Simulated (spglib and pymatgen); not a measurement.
Space group Pm-3m (No. 221); a = 4.2124 Å, b = 4.2124 Å, c = 4.2124 Å, α = 90.00°, β = 90.00°, γ = 90.00°

```tsv
atom	site	symmetry	x	y	z
K	1b	m-3m	0.5000	0.5000	0.5000
B	6e	4m.m	0.0000	0.0000	0.3011
```

Task: Generate every atomic position in the conventional cell.

Result: 7 atoms, in fractional coordinates:

```
atom       x       y       z
----  ------  ------  ------
K     0.5000  0.5000  0.5000
B     0.0000  0.0000  0.3011
B     0.0000  0.0000  0.6989
B     0.0000  0.3011  0.0000
B     0.0000  0.6989  0.0000
B     0.3011  0.0000  0.0000
B     0.6989  0.0000  0.0000
```

Structure: Materials Project mp-1076, relaxed with DFT. Worked out with spglib and pymatgen to 0.01 Å.
